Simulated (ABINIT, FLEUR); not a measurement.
An ABINIT input for a self-consistent single point of YMg6Cu (Amm2, 8 atoms in the cell) (DFT, PBEsol, plane waves, PAW (JTH v2.0 PBE PAW, files made for PBE)):

```
# YMg6Cu, JTH v2.0 PBE PAW
pp_dirpath "./"
pseudos "Y.GGA_PBE-JTH.xml, Mg.GGA_PBE-JTH.xml, Cu.GGA_PBE-JTH.xml"
acell 3*1.0 Angstrom
rprim
         4.9658000000    0.0000000000    0.0000000000
         0.0000000000    3.1879350000    5.6309250000
         0.0000000000   -3.1879350000    5.6309250000
natom 8
ntypat 3
znucl 39 12 29
typat 1 2 2 2 2 2 2 3
xred
         0.0000000000    0.8204200000    0.8204200000
         0.0000000000    0.8187600000    0.3378200000
         0.0000000000    0.3378200000    0.8187600000
         0.0000000000    0.3369800000    0.3369800000
         0.5000000000    0.6654500000    0.1827100000
         0.5000000000    0.1827100000    0.6654500000
         0.5000000000    0.1694400000    0.1694400000
         0.5000000000    0.6684100000    0.6684100000
ecut 60 Ry
pawecutdg 120 Ry
pawxcdev 0
ixc -116133
occopt 7
tsmear 0.00734986
nband 57
kptopt 1
ngkpt 4 3 3
nshiftk 1
shiftk 0 0 0
nstep 80
toldfe 1.0e-09
prtwf 0
prtden 0
```

Task: Write the same calculation as an input for FLEUR.

Result: One input that does it (others would too):

Input of the input generator:

```
YMg6Cu
&input film=f /
4.9658000000 0.0000000000 0.0000000000
0.0000000000 3.1879350000 5.6309250000
0.0000000000 -3.1879350000 5.6309250000
1.8897261246
1.0 1.0 1.0

8
39 -0.0000000000 0.8204200000 0.8204200000
12 0.0000000000 0.8187600000 0.3378200000
12 0.0000000000 0.3378200000 0.8187600000
12 -0.0000000000 0.3369800000 0.3369800000
12 0.5000000000 0.6654500000 0.1827100000
12 0.5000000000 0.1827100000 0.6654500000
12 0.5000000000 0.1694400000 0.1694400000
29 0.5000000000 0.6684100000 0.6684100000

&comp jspins=1 /
&exco xctyp='PBEs' /
&kpt div1=4 div2=3 div3=3 gamma=t /
&end /
```

```xml
<?xml version="1.0" encoding="UTF-8" standalone="no"?>
<fleurInput fleurInputVersion="0.39">
   <comment>
      YMg6Cu                                                                                              
   </comment>
   <calculationSetup>
      <cutoffs Kmax="3.8" Gmax="15.2" GmaxXC="15.2" numbands="0"/>
      <scfLoop itmax="60" minDistance="0.00001" maxIterBroyd="25" imix="Anderson" alpha="0.05" precondParam="0.0" spinf="2.0"/>
      <coreElectrons ctail="T" frcor="F" kcrel="0" coretail_lmax="0"/>
      <xcFunctional name="PBEs" relativisticCorrections="F"/>
      <magnetism jspins="1"/>
      <soc l_soc="F" theta="0.0" phi="0.0" spav="F"/>
      <expertModes spex="0" secvar="F"/>
      <geometryOptimization l_f="T" forcealpha="1.0" forcemix="BFGS" epsdisp="0.00001" epsforce="0.00001"/>
      <ldaU l_linMix="F" mixParam="0.05" spinf="1.0"/>
   </calculationSetup>
   <cell>
      <bzIntegration valenceElectrons="82.0" mode="gauss" fermiSmearingEnergy="0.00734986">
         <kPointListSelection listName="default-1"/>
         <!-- k-points included here -->
         <xi:include xmlns:xi="http://www.w3.org/2001/XInclude" href="kpts.xml"> </xi:include>
      </bzIntegration>
      <!-- symmetry operations included here -->
      <xi:include xmlns:xi="http://www.w3.org/2001/XInclude" href="sym.xml"> </xi:include>
      <bulkLattice scale="1.0">
         <bravaisMatrix>
            <row-1>    9.3840019895386781     0.0000000000000000     0.0000000000000000</row-1>
            <row-2>    0.0000000000000000     6.0243240530267004    10.6409060781632547</row-2>
            <row-3>    0.0000000000000000    -6.0243240530267004    10.6409060781632547</row-3>
         </bravaisMatrix>
      </bulkLattice>
   </cell>
   <atomSpecies>
      <species name="Yttrium (Y)" element="Y" atomicNumber="39">
         <mtSphere radius="2.66" gridPoints="919" logIncrement="0.014"/>
         <atomicCutoffs lmax="10" lnonsphr="8"/>
         <electronConfig flipSpins="F">
            <coreConfig>(1s1/2) (2s1/2) (2p1/2) (2p3/2) (3s1/2) (3p1/2) (3p3/2) (3d3/2) (3d5/2)</coreConfig>
            <valenceConfig>(4s1/2) (4p1/2) (4p3/2) (5s1/2) (4d3/2) (4d5/2)</valenceConfig>
            <stateOccupation state="(4d3/2)" spinUp="0.2" spinDown="0.2"/>
            <stateOccupation state="(4d5/2)" spinUp="0.3" spinDown="0.3"/>
         </electronConfig>
         <energyParameters s="5" p="5" d="4" f="4"/>
         <lo type="SCLO" l="0" n="4" eDeriv="0"/>
         <lo type="SCLO" l="1" n="4" eDeriv="0"/>
      </species>
      <species name="Magnesium (Mg)" element="Mg" atomicNumber="12">
         <mtSphere radius="2.67" gridPoints="923" logIncrement="0.013"/>
         <atomicCutoffs lmax="10" lnonsphr="8"/>
         <electronConfig flipSpins="F">
            <coreConfig>(1s1/2)</coreConfig>
            <valenceConfig>(2s1/2) (2p1/2) (2p3/2) (3s1/2)</valenceConfig>
         </electronConfig>
         <energyParameters s="3" p="3" d="3" f="4"/>
         <lo type="SCLO" l="0" n="2" eDeriv="0"/>
         <lo type="SCLO" l="1" n="2" eDeriv="0"/>
      </species>
      <species name="Copper (Cu)" element="Cu" atomicNumber="29">
         <mtSphere radius="2.66" gridPoints="919" logIncrement="0.014"/>
         <atomicCutoffs lmax="10" lnonsphr="8"/>
         <electronConfig flipSpins="F">
            <coreConfig>(1s1/2) (2s1/2) (2p1/2) (2p3/2) (3s1/2) (3p1/2) (3p3/2)</coreConfig>
            <valenceConfig>(4s1/2) (3d3/2) (3d5/2)</valenceConfig>
            <stateOccupation state="(4s1/2)" spinUp="0.5" spinDown="0.5"/>
         </electronConfig>
         <energyParameters s="4" p="4" d="3" f="4"/>
         <lo type="HELO" l="2" n="4" eDeriv="0"/>
      </species>
   </atomSpecies>
   <atomGroups>
      <atomGroup species="Yttrium (Y)">
         <relPos label="                   1">.0000000000 -.1795800000 -.1795800000</relPos>
         <force calculate="T" relaxXYZ="TTT"/>
      </atomGroup>
      <atomGroup species="Magnesium (Mg)">
         <relPos label="                   2">.0000000000 -.1812400000 .3378200000</relPos>
         <relPos label="                   3">.0000000000 .3378200000 -.1812400000</relPos>
         <force calculate="T" relaxXYZ="TTT"/>
      </atomGroup>
      <atomGroup species="Magnesium (Mg)">
         <relPos label="                   4">.0000000000 .3369800000 .3369800000</relPos>
         <force calculate="T" relaxXYZ="TTT"/>
      </atomGroup>
      <atomGroup species="Magnesium (Mg)">
         <relPos label="                   5">1.000/2.000 -.3345500000 .1827100000</relPos>
         <relPos label="                   6">1.000/2.000 .1827100000 -.3345500000</relPos>
         <force calculate="T" relaxXYZ="TTT"/>
      </atomGroup>
      <atomGroup species="Magnesium (Mg)">
         <relPos label="                   7">1.000/2.000 .1694400000 .1694400000</relPos>
         <force calculate="T" relaxXYZ="TTT"/>
      </atomGroup>
      <atomGroup species="Copper (Cu)">
         <relPos label="                   8">1.000/2.000 -.3315900000 -.3315900000</relPos>
         <force calculate="T" relaxXYZ="TTT"/>
      </atomGroup>
   </atomGroups>
   <output dos="F" band="F" slice="F">
      <checks vchk="F" cdinf="F"/>
      <bandDOS minEnergy="-.5*Htr" maxEnergy="0.5*Htr" sigma="0.015" storeEVData="T"/>
      <vacuumDOS vacdos="F" integ="F" star="F" nstars="0" locx1="0.0" locy1="0.0" locx2="0.0" locy2="0.0" nstm="0" tworkf="0.0"/>
      <unfoldingBand unfoldBand="F" supercellX="1" supercellY="1" supercellZ="1"/>
      <plotting iplot="0" polar="F">
         <plot TwoD="T" vec1="  1.0  0.0  0.0" vec2="  0.0  1.0  0.0" vec3="  0.0  0.0  1.0" zero="  0.0  0.0  0.0" file="plot"/>
      </plotting>
      <chargeDensitySlicing numkpt="0" minEigenval="0.0" maxEigenval="0.0" nnne="0" pallst="F"/>
      <specialOutput eonly="F"/>
      <magneticCircularDichroism mcd="F" energyLo="-10.0" energyUp="0.0"/>
   </output>
  <!-- We include the file relax.xml here to enable relaxations (see documentation) -->
  <xi:include xmlns:xi="http://www.w3.org/2001/XInclude" href="relax.xml"> <xi:fallback/> </xi:include>
</fleurInput>
```

Basis settings and potentials, where a program has them, do not carry over. This input uses DFT, PBEsol, all-electron FLAPW (FLEUR), scalar-relativistic valence.

The starting cell comes from a database of computed structures (which also holds hypothetical and non-ambient phases and stackings), without a prior relaxation at this level.
